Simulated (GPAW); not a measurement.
# 1T-ZnBrI monolayer: work function by functional and basis

Wanted: work functions and dipole of 1T-ZnBrI monolayer, with the cost of each level. Where a layer proves gapped, the work function hangs on where the smearing puts the Fermi level, and the band edges take its place.

Program: GPAW 26.7.0. Level of theory: GPAW, PAW setups; layer in a repeated cell with vacuum, relaxation of atoms and in-plane cell, in the first sound run; inputs show where later runs differ. Results are calculated unless marked as measured.

**1. The structure**

The cell holds 3 atoms: 1 I, 1 Zn and 1 Br. Cell: a = 3.707 Å, b = 3.707 Å, c = 20.459 Å, α = 90.0°, β = 90.0°, γ = 120.0°. Vacuum lies along c.

**2. Relaxation**

The atoms are relaxed first, since the surface dipole, and with it the work function, follows the positions of the outer layers.

Contents of run.py:

```python
import json
import numpy as np
from ase import Atoms
from ase.filters import FrechetCellFilter
from ase.optimize import BFGS
from gpaw import GPAW, PW

slab = Atoms(
    ['I', 'Zn', 'Br'],
    positions=[
        [1.85365, 1.07020, 9.00000],
        [0.00000, 0.00000, 10.42071],
        [-0.00000, 2.14041, 11.45912]],
    cell=[[3.7073, 0.0, 0.0], [-1.85365, 3.21061, 0.0], [0.0, 0.0, 20.4591]],
    pbc=[True, True, True])

slab.calc = GPAW(mode=PW(600), xc='PBE', kpts={'size': (9, 9, 1), 'gamma': True},
                 occupations={'name': 'fermi-dirac', 'width': 0.05}, nbands='160%',
                 convergence={'density': 1e-05}, maxiter=200,
                 symmetry={'tolerance': 1e-3}, txt='slab.txt')
result = {}
# The in-plane cell is free; stress needs a cell that repeats along all three vectors
path = []
opt = BFGS(FrechetCellFilter(slab, mask=[1, 1, 0, 0, 0, 1]), maxstep=0.2)
opt.attach(lambda: path.append((slab.get_potential_energy(), slab.positions.tolist(), slab.get_forces().tolist())))
result['relaxed'] = bool(opt.run(fmax=0.02, steps=45))
result['path'] = path
result['cell'] = slab.cell.tolist()
print('in-plane lattice', slab.cell.cellpar().round(4)[[0, 1, 5]])
energy = slab.get_potential_energy()
fermi = slab.calc.get_fermi_level()
v = slab.calc.get_electrostatic_potential().mean((0, 1)) - fermi
n = slab.calc.get_pseudo_density().mean((0, 1))
L = slab.cell[2, 2]
z = np.arange(len(v)) * L / len(v)
low, high = slab.positions[:, 2].min(), slab.positions[:, 2].max()
below, above = np.interp([low - 6.8, high + 6.8], z, v)
slopes = [np.interp(x, z, np.gradient(v, z)) for x in (low - 6.8, high + 6.8)]
eps = np.array([[slab.calc.get_eigenvalues(k, s) for k in range(len(slab.calc.get_ibz_k_points()))]
                for s in range(slab.calc.get_number_of_spins())]) - fermi
top, bottom = eps[eps < 0].max(), eps[eps > 0].min()
dipole = slab.get_dipole_moment()[2]
print(f'energy {energy:.4f} eV, Fermi level {fermi:.4f} eV, dipole {dipole:.5f} e A')
print(f'potential 6.8 A off the faces, from the Fermi level: lower {below:.4f} eV, upper {above:.4f} eV')
print(f'slope of the potential there: lower {slopes[0]:.5f}, upper {slopes[1]:.5f} eV/A')
print(f'nearest levels on the mesh: {top:.4f} and {bottom:.4f} eV')
print('magnetic moment', round(slab.get_magnetic_moment(), 3))
result.update(energy=energy, fermi=fermi, dipole=dipole, below=below, above=above, slopes=slopes, edges=[top, bottom],
              z=z.tolist(), v=v.tolist(), n=n.tolist(), positions=slab.positions.tolist(),
              forces=slab.get_forces(apply_constraint=False).tolist(), moments=slab.get_magnetic_moments().tolist())
json.dump(result, open('result.json', 'w'))
```

Launch:

```
$ OMP_NUM_THREADS=1 OPENBLAS_NUM_THREADS=1 python run.py
```

What it wrote:

```text
Step          Energy          fmax
BFGS:    0       -4.419141        4.482639
BFGS:    1       -5.180664        3.203664
BFGS:    2       -6.057098        1.060686
BFGS:    3       -6.165761        0.426517
BFGS:    4       -6.180055        0.170247
BFGS:    5       -6.181302        0.110466
BFGS:    6       -6.182632        0.122956
BFGS:    7       -6.184458        0.107517
BFGS:    8       -6.185617        0.070250
BFGS:    9       -6.186098        0.078827
BFGS:   10       -6.186337        0.065297
BFGS:   11       -6.186598        0.055096
BFGS:   12       -6.186831        0.028873
BFGS:   13       -6.186921        0.009211
in-plane lattice [  3.9646   3.9646 120.    ]
energy -6.1869 eV, Fermi level -2.1472 eV, dipole -0.03739 e A
potential 6.8 A off the faces, from the Fermi level: lower 4.8885 eV, upper 4.9802 eV
slope of the potential there: lower -0.02441, upper -0.02437 eV/A
nearest levels on the mesh: -1.2070 and 1.0572 eV
magnetic moment 0.0
```

It took 9.6 min on 1 thread of Arm Neoverse V1, shared host; peak memory 0.44 GiB.

This step gave:

```yaml
dipole_along_the_normal: -0.03739 e·Å
levels_nearest_the_fermi_level_on_the_mesh: -1.207, 1.057 eV from the Fermi level
```

Table of electrostatic potential energy of an electron (without an applied field's), less the Fermi level, planar mean by z:

| z (Å) | electrostatic potential energy of an electron (without an applied field's), less the Fermi level, planar mean (eV) |
| --- | --- |
| 0 | 4.94 |
| 1 | 4.91 |
| 2 | 4.89 |
| 3 | 4.86 |
| 4 | 4.84 |
| 5 | 4.81 |
| 6 | 4.77 |
| 7 | 4.39 |
| 8 | -1.96 |
| 9 | -12.6 |
| 10 | -4.11 |
| 11 | -2.82 |
| 12 | -9.14 |
| 13 | 4.15 |
| 14 | 5.05 |
| 15 | 5.07 |
| 16 | 5.04 |
| 17 | 5.02 |
| 18 | 4.99 |
| 19 | 4.97 |
| 20 | 4.95 |

The pseudo valence density, planar mean by z:

| z (Å) | pseudo valence density, planar mean (e/Å³) |
| --- | --- |
| 5.0 | 4.8e-5 |
| 5.5 | 2.1e-4 |
| 6.0 | 9.4e-4 |
| 6.5 | 0.00414 |
| 7.0 | 0.0182 |
| 7.5 | 0.0753 |
| 8.0 | 0.234 |
| 8.5 | 0.196 |
| 9.0 | 0.257 |
| 9.5 | 0.287 |
| 10.0 | 0.558 |
| 10.5 | 0.965 |
| 11.0 | 0.331 |
| 11.5 | 0.329 |
| 12.0 | 0.291 |
| 12.5 | 0.203 |
| 13.0 | 0.0541 |
| 13.5 | 0.0111 |
| 14.0 | 0.00227 |
| 14.5 | 4.7e-4 |
| 15.0 | 1.0e-4 |

The relaxation lowered the energy of the cell by 1.77 eV (energies extrapolated to zero smearing; the optimiser's log prints free energies). The largest force left on a free atom is 0.0092 eV/Å.

**3. Plane waves, PBE**

With the geometry fixed, the planar mean of the potential gives the vacuum level on each side.

This step: GPAW, PAW setups; slab in vacuum (GPAW 26.7.0).

The cell differs from the one that the last finished run ended in (c 20.459 → 21.095 Å).

Changes to run.py since step 2:

```diff
@@ -3,4 +3,2 @@
 from ase import Atoms
-from ase.filters import FrechetCellFilter
-from ase.optimize import BFGS
 from gpaw import GPAW, PW
@@ -10,21 +8,14 @@
     positions=[
-        [1.85365, 1.07020, 9.00000],
-        [0.00000, 0.00000, 10.42071],
-        [-0.00000, 2.14041, 11.45912]],
-    cell=[[3.7073, 0.0, 0.0], [-1.85365, 3.21061, 0.0], [0.0, 0.0, 20.4591]],
-    pbc=[True, True, True])
+        [1.98229, 1.14447, 9.00000],
+        [-0.00000, -0.00000, 10.65770],
+        [-0.00000, 2.28896, 12.09522]],
+    cell=[[3.96459, -0.0, 0.0], [-1.98229, 3.43343, 0.0], [0.0, 0.0, 21.0952]],
+    pbc=[True, True, False])
 
-slab.calc = GPAW(mode=PW(600), xc='PBE', kpts={'size': (9, 9, 1), 'gamma': True},
+slab.calc = GPAW(mode=PW(400), xc='PBE', kpts={'size': (9, 9, 1), 'gamma': True},
                  occupations={'name': 'fermi-dirac', 'width': 0.05}, nbands='160%',
                  convergence={'density': 1e-05}, maxiter=200,
+                 poissonsolver={'dipolelayer': 'xy'},
                  symmetry={'tolerance': 1e-3}, txt='slab.txt')
 result = {}
-# The in-plane cell is free; stress needs a cell that repeats along all three vectors
-path = []
-opt = BFGS(FrechetCellFilter(slab, mask=[1, 1, 0, 0, 0, 1]), maxstep=0.2)
-opt.attach(lambda: path.append((slab.get_potential_energy(), slab.positions.tolist(), slab.get_forces().tolist())))
-result['relaxed'] = bool(opt.run(fmax=0.02, steps=45))
-result['path'] = path
-result['cell'] = slab.cell.tolist()
-print('in-plane lattice', slab.cell.cellpar().round(4)[[0, 1, 5]])
 energy = slab.get_potential_energy()
```

What it wrote:

```text
energy -6.1400 eV, Fermi level -2.2402 eV, dipole -0.02829 e A
potential 6.8 A off the faces, from the Fermi level: lower 4.7550 eV, upper 5.1337 eV
slope of the potential there: lower -0.00004, upper 0.00004 eV/A
nearest levels on the mesh: -1.2046 and 1.0594 eV
magnetic moment 0.0
```

Wall time 22 s (1 thread); peak memory 0.22 GiB.

This step gave:

```
dipole along the normal                    : -0.02829 e·Å
levels nearest the Fermi level on the mesh : -1.205, 1.059 eV from the Fermi level
upper work function                        : 5.134 eV
lower work function                        : 4.755 eV
upper ionisation energy                    : 6.338 eV
```

The electrostatic potential energy of an electron (without an applied field's), less the Fermi level, planar mean by z:

z (Å), electrostatic potential energy of an electron (without an applied field's), less the Fermi level, planar mean (eV) and a bar from the least value:
```
      0.0        4.9 ##############################
      0.5        4.8 #############################
      1.0        4.8 #############################
      1.5        4.8 #############################
      2.0        4.8 #############################
      2.5        4.8 #############################
      3.0        4.8 #############################
      3.5        4.8 #############################
      4.0        4.8 #############################
      4.5        4.8 #############################
      5.0        4.8 #############################
      5.5        4.8 #############################
      6.0        4.7 #############################
      6.5        4.7 #############################
      7.0        4.6 #############################
      7.5        4.1 #############################
      8.0        1.7 #########################
      8.5       -6.5 ##############
      9.0      -16.4 
      9.5       -7.6 ############
     10.0       -2.4 ####################
     10.5       -5.8 ###############
     11.0       -4.4 #################
     11.5       -3.8 ##################
     12.0      -10.9 ########
     12.5       -4.7 ################
     13.0        2.7 ###########################
     13.5        4.6 #############################
     14.0        5.0 ##############################
     14.5        5.1 ##############################
     15.0        5.1 ##############################
     15.5        5.1 ##############################
     16.0        5.1 ##############################
     16.5        5.1 ##############################
     17.0        5.1 ##############################
     17.5        5.1 ##############################
     18.0        5.1 ##############################
     18.5        5.1 ##############################
     19.0        5.1 ##############################
     19.5        5.1 ##############################
     20.0        5.1 ##############################
     20.5        5.1 ##############################
```

Table of pseudo valence density, planar mean by z:

z (Å), pseudo valence density, planar mean (e/Å³) and a bar from the least value:
```
     0.00       0.00 
     0.65       0.00 
     1.08       0.00 
     1.72       0.00 
     2.15       0.00 
     2.80       0.00 
     3.44       0.00 
     3.87       0.00 
     4.52       0.00 
     5.17       0.00 
     5.60       0.00 
     6.24       0.00 
     6.67       0.00 
     7.32       0.02 #
     7.96       0.12 ###
     8.40       0.27 ########
     9.04       0.14 ####
     9.69       0.31 #########
    10.12       0.33 #########
    10.76       1.04 ##############################
    11.19       0.36 ##########
    11.84       0.32 #########
    12.48       0.29 ########
    12.92       0.15 ####
    13.56       0.02 #
    14.21       0.00 
    14.64       0.00 
    15.28       0.00 
    15.71       0.00 
    16.36       0.00 
    17.01       0.00 
    17.44       0.00 
    18.08       0.00 
    18.73       0.00 
    19.16       0.00 
    19.80       0.00 
    20.23       0.00 
    20.88       0.00
```

The layer is gapped, so the Fermi level lies somewhere inside the gap, set by smearing and numerics, and these work functions are no property of the material; the band edges below the vacuum level are. The potential is flat to 4.5e-5 eV/Å where it is read, so the vacuum is wide enough.

**4. Self-consistent run: xc = "vdW-DF2"**

The same geometry under vdW-DF2, to see how far the functional moves the levels against the vacuum (the van der Waals functionals take revPBE setups).

Changes to run.py since step 3:

```diff
@@ -14,3 +14,3 @@
 
-slab.calc = GPAW(mode=PW(400), xc='PBE', kpts={'size': (9, 9, 1), 'gamma': True},
+slab.calc = GPAW(mode=PW(400), xc='vdW-DF2', kpts={'size': (9, 9, 1), 'gamma': True},
                  occupations={'name': 'fermi-dirac', 'width': 0.05}, nbands='160%',
```

What it wrote:

```text
energy -237.8666 eV, Fermi level -2.6209 eV, dipole -0.02947 e A
potential 6.8 A off the faces, from the Fermi level: lower 5.2242 eV, upper 5.6187 eV
slope of the potential there: lower -0.00004, upper 0.00005 eV/A
nearest levels on the mesh: -1.0471 and 1.0541 eV
magnetic moment 0.0
```

Run time: 33 s. Hardware: 1 thread; peak memory 0.42 GiB.

Numbers from this step:

```yaml
dipole_along_the_normal: -0.02947 e·Å
levels_nearest_the_fermi_level_on_the_mesh: -1.047, 1.054 eV from the Fermi level
upper_work_function: 5.619 eV
lower_work_function: 5.224 eV
upper_ionisation_energy: 6.666 eV
```

Electrostatic potential energy of an electron (without an applied field's), less the Fermi level, planar mean against z:

z (Å), electrostatic potential energy of an electron (without an applied field's), less the Fermi level, planar mean (eV) and a bar from the least value:
```
        0        5.4 ##############################
        1        5.2 #############################
        2        5.2 #############################
        3        5.2 #############################
        4        5.2 #############################
        5        5.2 #############################
        6        5.2 #############################
        7        5.0 #############################
        8        2.0 #########################
        9      -16.3 
       10       -2.4 ###################
       11       -4.4 ################
       12      -10.7 ########
       13        3.0 ##########################
       14        5.5 ##############################
       15        5.6 ##############################
       16        5.6 ##############################
       17        5.6 ##############################
       18        5.6 ##############################
       19        5.6 ##############################
       20        5.6 ##############################
```

Table of pseudo valence density, planar mean by z:

| z (Å) | pseudo valence density, planar mean (e/Å³) |
| --- | --- |
| 5.0 | 2.9e-5 |
| 5.5 | 1.2e-4 |
| 6.0 | 5.1e-4 |
| 6.5 | 0.00214 |
| 7.0 | 0.00889 |
| 7.5 | 0.0352 |
| 8.0 | 0.130 |
| 8.5 | 0.268 |
| 9.0 | 0.149 |
| 9.5 | 0.318 |
| 10.0 | 0.297 |
| 10.5 | 0.934 |
| 11.0 | 0.609 |
| 11.5 | 0.324 |
| 12.0 | 0.297 |
| 12.5 | 0.290 |
| 13.0 | 0.127 |
| 13.5 | 0.0299 |
| 14.0 | 0.00628 |
| 14.5 | 0.00143 |
| 15.0 | 3.1e-4 |
| 15.5 | 6.6e-5 |

Force by atom:

| atom | x (eV/Å) | y (eV/Å) | z (eV/Å) | size |
| --- | --- | --- | --- | --- |
| I1 | 0.000 | 0.000 | -0.687 | 0.687 |
| Zn2 | 0.000 | 0.000 | 0.079 | 0.079 |
| Br3 | 0.000 | 0.000 | 0.608 | 0.608 |

The highest filled level lies 1.05 eV under the Fermi level, so the ionisation energy from the upper face is 5.619 + 1.05 = 6.666 eV, against 6.338 eV in the base run.

**5. OptPBE vdW: xc = "optPBE-vdW"**

The same geometry under optPBE-vdW, to see how far the functional moves the levels against the vacuum (the van der Waals functionals take revPBE setups).

Changes to run.py since step 4:

```diff
@@ -14,3 +14,3 @@
 
-slab.calc = GPAW(mode=PW(400), xc='vdW-DF2', kpts={'size': (9, 9, 1), 'gamma': True},
+slab.calc = GPAW(mode=PW(400), xc='optPBE-vdW', kpts={'size': (9, 9, 1), 'gamma': True},
                  occupations={'name': 'fermi-dirac', 'width': 0.05}, nbands='160%',
```

What it wrote:

```text
energy -44.4190 eV, Fermi level -2.3854 eV, dipole -0.02832 e A
potential 6.8 A off the faces, from the Fermi level: lower 4.9503 eV, upper 5.3295 eV
slope of the potential there: lower -0.00004, upper 0.00005 eV/A
nearest levels on the mesh: -1.2287 and 1.0600 eV
magnetic moment 0.0
```

Wall time 33 s (1 thread); peak memory 0.42 GiB.

This step gave:

| Item | Value |
| --- | --- |
| dipole along the normal | -0.02832 e·Å |
| levels nearest the Fermi level on the mesh | -1.229, 1.060 eV from the Fermi level |
| upper work function | 5.329 eV |
| lower work function | 4.950 eV |
| upper ionisation energy | 6.558 eV |

Table of electrostatic potential energy of an electron (without an applied field's), less the Fermi level, planar mean by z:

z (Å), electrostatic potential energy of an electron (without an applied field's), less the Fermi level, planar mean (eV) and a bar from the least value:
```
      0.0        5.1 ##############################
      0.5        5.0 #############################
      1.0        5.0 #############################
      1.5        5.0 #############################
      2.0        5.0 #############################
      2.5        5.0 #############################
      3.0        5.0 #############################
      3.5        5.0 #############################
      4.0        5.0 #############################
      4.5        5.0 #############################
      5.0        4.9 #############################
      5.5        4.9 #############################
      6.0        4.9 #############################
      6.5        4.9 #############################
      7.0        4.8 #############################
      7.5        4.2 ############################
      8.0        1.8 #########################
      8.5       -6.4 ##############
      9.0      -16.4 
      9.5       -7.6 ############
     10.0       -2.5 ###################
     10.5       -5.9 ###############
     11.0       -4.5 ################
     11.5       -3.8 #################
     12.0      -10.8 ########
     12.5       -4.6 ################
     13.0        2.8 ###########################
     13.5        4.8 #############################
     14.0        5.2 ##############################
     14.5        5.3 ##############################
     15.0        5.3 ##############################
     15.5        5.3 ##############################
     16.0        5.3 ##############################
     16.5        5.3 ##############################
     17.0        5.3 ##############################
     17.5        5.3 ##############################
     18.0        5.3 ##############################
     18.5        5.3 ##############################
     19.0        5.3 ##############################
     19.5        5.3 ##############################
     20.0        5.3 ##############################
     20.5        5.3 ##############################
```

The highest filled level lies 1.23 eV under the Fermi level, so the ionisation energy from the upper face is 5.329 + 1.23 = 6.558 eV, against 6.338 eV in the base run.

**6. Self-consistent run: xc = "LDA"**

The same geometry under LDA, to see how far the functional moves the levels against the vacuum.

Changes to run.py since step 5:

```diff
@@ -14,3 +14,3 @@
 
-slab.calc = GPAW(mode=PW(400), xc='optPBE-vdW', kpts={'size': (9, 9, 1), 'gamma': True},
+slab.calc = GPAW(mode=PW(400), xc='LDA', kpts={'size': (9, 9, 1), 'gamma': True},
                  occupations={'name': 'fermi-dirac', 'width': 0.05}, nbands='160%',
```

What it wrote:

```text
energy -7.6497 eV, Fermi level -2.6086 eV, dipole -0.02820 e A
potential 6.8 A off the faces, from the Fermi level: lower 5.1060 eV, upper 5.4837 eV
slope of the potential there: lower -0.00004, upper 0.00004 eV/A
nearest levels on the mesh: -1.0722 and 1.0323 eV
magnetic moment 0.0
```

Wall time 21 s (1 thread); peak memory 0.21 GiB.

This step gave:

- dipole along the normal: -0.02820 e·Å
- levels nearest the Fermi level on the mesh: -1.072, 1.032 eV from the Fermi level
- upper work function: 5.484 eV
- lower work function: 5.106 eV
- upper ionisation energy: 6.556 eV

The highest filled level lies 1.07 eV under the Fermi level, so the ionisation energy from the upper face is 5.484 + 1.07 = 6.556 eV, against 6.338 eV in the base run.

(Continued in part 2 of 2.)

[Logs are printed without paths, hosts, clocks, repeated set-up lines and the standing remarks that a program may print on its own settings, such as how far it seeks lower states.]

[Hosts, paths, dates, database ids (printed as entryN), source tags and the programs' standing remarks are cut or masked in the printed files.]
